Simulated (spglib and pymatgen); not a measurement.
**PW in Pnma**

Space group Pnma (No. 62); a = 5.7417 Å, b = 3.2706 Å, c = 6.2033 Å, α = 90.00°, β = 90.00°, γ = 90.00°

| atom | site | symmetry | x | y | z |
|---|---|---|---|---|---|
| P | 4c | .m. | 0.1856 | 0.2500 | 0.0678 |
| W | 4c | .m. | 0.0137 | 0.2500 | 0.6872 |

Question: Expand the sites to the full conventional cell.

Answer: 8 atoms, in fractional coordinates:

| atom | x | y | z |
|---|---|---|---|
| P | 0.1856 | 0.2500 | 0.0678 |
| P | 0.3144 | 0.7500 | 0.5678 |
| P | 0.6856 | 0.2500 | 0.4322 |
| P | 0.8144 | 0.7500 | 0.9322 |
| W | 0.0137 | 0.2500 | 0.6872 |
| W | 0.4863 | 0.7500 | 0.1872 |
| W | 0.5137 | 0.2500 | 0.8128 |
| W | 0.9863 | 0.7500 | 0.3128 |

Structure: Materials Project mp-2420, relaxed with DFT. Analysis: spglib and pymatgen, 0.01 Å.
